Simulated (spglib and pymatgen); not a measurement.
Consider the following.

```cif
data_Er2O12Ru2Sr4
_chemical_formula_sum 'Sr4 Er2 Ru2 O12'
_space_group_name_H-M_alt 'P 1'
_space_group_IT_number 1
_cell_length_a 5.79670
_cell_length_b 5.84774
_cell_length_c 10.03037
_cell_angle_alpha 90.000
_cell_angle_beta 124.986
_cell_angle_gamma 90.000
loop_
_space_group_symop_operation_xyz
  'x, y, z'
loop_
_atom_site_label
_atom_site_type_symbol
_atom_site_fract_x
_atom_site_fract_y
_atom_site_fract_z
_atom_site_occupancy
Sr1 Sr 0.74189 0.03426 0.74946 1
Sr2 Sr 0.25811 0.96574 0.25054 1
Sr3 Sr 0.25811 0.53426 0.75054 1
Sr4 Sr 0.74189 0.46574 0.24946 1
Er1 Er 0.00000 0.00000 0.50000 1
Er2 Er 0.00000 0.50000 0.00000 1
Ru1 Ru 0.50000 0.00000 0.00000 1
Ru2 Ru 0.50000 0.50000 0.50000 1
O1 O 0.80722 0.01789 0.23555 1
O2 O 0.19278 0.98211 0.76445 1
O3 O 0.19278 0.51789 0.26445 1
O4 O 0.80722 0.48211 0.73555 1
O5 O 0.26648 0.20189 0.03707 1
O6 O 0.73352 0.79811 0.96293 1
O7 O 0.73352 0.70189 0.46293 1
O8 O 0.26648 0.29811 0.53707 1
O9 O 0.66045 0.27186 0.96105 1
O10 O 0.33955 0.72814 0.03895 1
O11 O 0.33955 0.77186 0.53895 1
O12 O 0.66045 0.22814 0.46105 1
```

**Question.** Reduce this cell to its standard setting and name the space group.

**Answer.** Monoclinic, point group 2/m, Pearson symbol mP20; the primitive cell holds 20 atoms. Sites, in one of the equivalent choices of origin:

Space group P2₁/c (No. 14); a = 5.797 Å, b = 5.848 Å, c = 10.030 Å, α = γ = 90.00°, β = 124.99°

| atom | site | symmetry | x | y | z |
|---|---|---|---|---|---|
| Sr | 4e | 1 | 0.7419 | 0.4657 | 0.2495 |
| Er | 2c | -1 | 0.0000 | 0.0000 | 0.5000 |
| Ru | 2b | -1 | 0.5000 | 0.5000 | 0.5000 |
| O | 4e | 1 | 0.1928 | 0.5179 | 0.2644 |
| O | 4e | 1 | 0.2665 | 0.2019 | 0.0371 |
| O | 4e | 1 | 0.3395 | 0.7281 | 0.0389 |

Coordinates from mp-6294 of the Materials Project (computed, not measured). (spglib and pymatgen; tolerance 0.01 Å.)
